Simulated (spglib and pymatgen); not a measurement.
```
CELL_PARAMETERS angstrom
      6.45528     0.00000     0.00000
      0.00000     7.55601     0.00000
     -1.94966     0.00000     5.91502
ATOMIC_POSITIONS crystal
  Hf 0.50000 0.65923 0.75000
  Hf 0.50000 0.34077 0.25000
  Cl 0.27919 0.39518 0.50436
  Cl 0.72081 0.60482 0.49564
  Cl 0.72081 0.39518 0.99564
  Cl 0.27919 0.60482 0.00436
  Cl 0.25218 0.14476 0.02627
  Cl 0.74782 0.85524 0.97373
  Cl 0.74782 0.14476 0.47373
  Cl 0.25218 0.85524 0.52627
```

Convert this structure to an XYZ file.


```xyz
10
Lattice="6.4553 0.0000 0.0000 0.0000 7.5560 0.0000 -1.9497 0.0000 5.9150" Properties=species:S:1:pos:R:3 pbc="T T T"
Hf     1.7654     4.9811     4.4363
Hf     2.7402     2.5749     1.4788
Cl     0.8189     2.9860     2.9833
Cl     3.6867     4.5700     2.9317
Cl     2.7119     2.9860     5.8892
Cl     1.7937     4.5700     0.0258
Cl     1.5767     1.0938     0.1554
Cl     2.9289     6.4622     5.7596
Cl     3.9038     1.0938     2.8021
Cl     0.6018     6.4622     3.1129
```

Coordinates from mp-29422 of the Materials Project (computed, not measured). By spglib and pymatgen, symprec 0.01 Å.
